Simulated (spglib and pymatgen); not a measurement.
LaInAu: a form to analyse

This cell was written in a non-standard basis with a shifted origin.

```cif
data_Au3In3La3
_chemical_formula_sum 'Au3 In3 La3'
_space_group_name_H-M_alt 'P 1'
_space_group_IT_number 1
_cell_length_a 14.25132
_cell_length_b 7.84529
_cell_length_c 4.29587
_cell_angle_alpha 90.000
_cell_angle_beta 72.456
_cell_angle_gamma 34.336
loop_
_space_group_symop_operation_xyz
  'x, y, z'
loop_
_atom_site_label
_atom_site_type_symbol
_atom_site_fract_x
_atom_site_fract_y
_atom_site_fract_z
_atom_site_occupancy
Au1 Au 0.52174 0.82366 0.22855 1
Au2 Au 0.85508 0.82366 0.89522 1
Au3 Au 0.18841 0.82366 0.06188 1
In1 In 0.18841 0.57752 0.56188 1
In2 In 0.94227 0.31594 0.80802 1
In3 In 0.43455 0.57752 0.31574 1
La1 La 0.18841 0.23791 0.06188 1
La2 La 0.60266 0.99516 0.64763 1
La3 La 0.77416 0.23791 0.47613 1
```

Q: Find the space group, the conventional cell and the occupied Wyckoff positions.

A: Hexagonal, point group -6m2, Pearson symbol hP9; the primitive cell holds 9 atoms. Sites, in one of the equivalent choices of origin:

Space group P-62m (No. 189); a = b = 7.8453 Å, c = 4.2959 Å, α = β = 90.00°, γ = 120.00°

| atom | site | symmetry | x | y | z |
|---|---|---|---|---|---|
| La | 3g | m2m | 0.4143 | 0.4143 | 0.5000 |
| In | 3f | m2m | 0.0000 | 0.2461 | 0.0000 |
| Au | 2c | -6.. | 0.3333 | 0.6667 | 0.0000 |
| Au | 1b | -62m | 0.0000 | 0.0000 | 0.5000 |

The structure is the DFT-relaxed one (GGA, GGA+U or r2SCAN) of Materials Project entry mp-21438. (spglib and pymatgen; tolerance 0.01 Å.)
